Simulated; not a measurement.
## ZnS (zinc blende), cut as (110) films, bare: gap against thickness

Method: PBE (plane waves to 420 eV, PAW).

Model cells with vacuum, atoms relaxed in the symmetry of the start, in-plane lattice held, smallest surface cell; no spin polarisation, no spin-orbit coupling. t is the distance of the outer layers as cut. All 6 runs at hand. Cells whose bonds changed on relaxing and films under three layers or without a resolved gap are not counted.

```csv
cell,t (Å),Kohn-Sham gap (eV),fit,residual
Zn3S3,3.85,2.42,2.44,-0.02
Zn5S5,7.70,2.34,2.30,0.04
Zn7S7,11.55,2.26,2.25,0.01
Zn8S8,13.47,2.23,2.24,-0.01
Zn10S10,17.32,2.19,2.22,-0.03
```

Least squares on these 5 rows with a + b/t gives a = 2.157, b = 1.073; the standard error (residuals over rows less coefficients) is 0.032 eV. It is the least of the forms tried; the others: a + b/t^1.5, 0.040 eV; a + b/t^2, 0.046 eV. The chosen form's error is 35 % of the rows' own spread, so it follows them only loosely.

### Question
One run of the series is withheld: Zn9S9, t (Å) 15.40. What does the fit predict for it, and what does the run give?

### Answer
The fit gives 2.23 eV; the run gives 2.21 eV. The fit is high by 0.02 eV, within twice its standard error.
